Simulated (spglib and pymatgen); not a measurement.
An unreduced description of a crystal follows.

```xyz
8
Lattice="-2.2807 -2.2807 4.1961 4.5614 0.0000 0.0000 -4.5614 0.0000 8.3921" Properties=species:S:1:pos:R:3 pbc="T T T"
Li    -3.9421    -0.4074     7.7048
Li    -1.6614    -0.4074     5.6068
Mn     0.6193    -0.4074     3.5088
Mn     2.9000    -0.4074     1.4108
N     -0.5211    -1.8601     6.6558
N     -2.4894    -1.5477     8.7539
N      1.4473    -1.5477     4.5578
N     -0.5211    -1.2353     2.4598
```

Question: Determine the space group and list the independent atoms.

Answer: Tetragonal, point group -42m, Pearson symbol tI16, chalcopyrite structure; the primitive cell holds 8 atoms. Sites, in one of the equivalent choices of origin:

Space group I-42d (No. 122); a = b = 4.5614 Å, c = 8.3921 Å, α = β = γ = 90.00°

```json
[
 {"atom": "Li", "site": "4b", "symmetry": "-4..", "x": "0.0000", "y": "0.0000", "z": "0.5000"},
 {"atom": "Mn", "site": "4a", "symmetry": "-4..", "x": "0.0000", "y": "0.0000", "z": "0.0000"},
 {"atom": "N", "site": "8d", "symmetry": ".2.", "x": "0.2500", "y": "0.3185", "z": "0.3750"}
]
```

The structure is the DFT-relaxed one (GGA, GGA+U or r2SCAN) of Materials Project entry mp-1246000. Analysis: spglib and pymatgen, 0.01 Å.
